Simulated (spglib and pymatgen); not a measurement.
## Ba3NdRu2O9 structure problem

Space group P6₃/mmc (No. 194); a = b = 6.0098 Å, c = 14.9203 Å, α = β = 90.00°, γ = 120.00°

| atom | site | symmetry | x | y | z |
|---|---|---|---|---|---|
| Ba | 4f | 3m. | 0.6667 | 0.3333 | 0.1029 |
| Ba | 2b | -6m2 | 0.0000 | 0.0000 | 0.2500 |
| Nd | 2a | -3m. | 0.0000 | 0.0000 | 0.0000 |
| Ru | 4f | 3m. | 0.3333 | 0.6667 | 0.1663 |
| O | 12k | .m. | 0.1781 | 0.3563 | 0.0927 |
| O | 6h | mm2 | 0.0181 | 0.5090 | 0.2500 |

Primitive lattice vectors (Å):
```
 6.0098   0.0000   0.0000
-3.0049   5.2047   0.0000
 0.0000   0.0000  14.9203
```

Q: Give the reciprocal lattice vectors (with 2π) and the volume of the Brillouin zone.

A: rows in 1/Å:
```
1.0455  0.6036  0.0000
0.0000  1.2072  0.0000
0.0000  0.0000  0.4211
```

Zone volume 0.5315 Å⁻³.

Q: How many irreducible k-points remain of a Γ-centred 6×6×2 mesh, with time reversal?

A: 14 of 72.

Structure: Materials Project mp-6018, relaxed with DFT. By spglib and pymatgen, symprec 0.01 Å.
